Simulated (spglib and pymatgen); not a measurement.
**Cs₂NaCo(CN)₆: one structure**

```cif
data_C12Co2Cs4N12Na2
_chemical_formula_sum 'Cs4 Na2 Co2 C12 N12'
_space_group_name_H-M_alt 'P21/c'
_space_group_IT_number 14
_space_group_name_Hall '-P 2ybc'
_cell_length_a 7.58329
_cell_length_b 7.68256
_cell_length_c 13.23660
_cell_angle_alpha 90.000
_cell_angle_beta 124.938
_cell_angle_gamma 90.000
loop_
_atom_site_label
_atom_site_type_symbol
_atom_site_symmetry_multiplicity
_atom_site_Wyckoff_symbol
_atom_site_fract_x
_atom_site_fract_y
_atom_site_fract_z
_atom_site_occupancy
Cs1 Cs 4 e 0.25760 0.46450 0.25000 1
Na1 Na 2 d 0.50000 0.00000 0.50000 1
Co1 Co 2 a 0.00000 0.00000 0.00000 1
C1 C 4 e 0.13260 0.00580 0.17100 1
C2 C 4 e 0.16220 0.80120 0.02070 1
C3 C 4 e 0.21740 0.14140 0.01690 1
N1 N 4 e 0.26410 0.67600 0.03480 1
N2 N 4 e 0.21380 0.01200 0.27790 1
N3 N 4 e 0.35530 0.22900 0.02810 1
```

Problem. Which lines does a powder of this crystal give with neutron radiation (λ = 1.5401 Å)?

Solution. Simulated powder pattern, neutron, λ = 1.5401 Å (kinematic, ideal powder, no thermal factors, coherent scattering alone; the 30 strongest lines at most, above 1 %, up to 2θ = 90°):

```
2θ (°)  d (Å)  I/Imax (%)                hkl
------  -----  ----------  -----------------
16.32   5.425          30              (002)
16.41   5.397          51           (-1 1 1)
25.97   3.427          14           (-1 2 1)
26.18   3.400          18           (-2 1 2)
27.26   3.268          12     (120)+(-1 2 2)
27.29   3.265          26     (-1 0 4)+(102)
27.46   3.245          17  (-2 1 1)+(-2 1 3)
28.44   3.135         100              (022)
28.69   3.108          43              (200)
28.69   3.108          40           (-2 0 4)
30.83   2.897          23     (-1 2 3)+(121)
31.01   2.881          12           (-2 1 4)
32.98   2.713          47              (004)
33.16   2.698          70           (-2 2 2)
36.46   2.462          11  (-3 0 4)+(-3 0 2)
45.86   1.976          13     (230)+(-2 3 4)
47.47   1.913          14              (222)
47.47   1.913          12           (-2 2 6)
49.67   1.833          15     (-1 2 6)+(124)
50.22   1.815          14  (-4 1 5)+(-4 1 3)
53.42   1.713          12           (-2 4 2)
60.94   1.519          16           (-1 0 8)
61.13   1.514          13  (-3 4 2)+(-3 4 4)
61.37   1.509          19  (-4 3 3)+(-4 3 5)
63.09   1.472          11  (-3 4 5)+(-3 4 1)
66.08   1.412          14              (126)
80.59   1.191          13              (108)
81.21   1.183          11  (-5 4 6)+(-5 4 4)
85.23   1.137          17          (-1 2 10)
85.58   1.134          13           (-4 5 1)
```

The structure is the DFT-relaxed one (GGA, GGA+U or r2SCAN) of Materials Project entry mp-669384. Worked out with spglib and pymatgen to 0.01 Å.
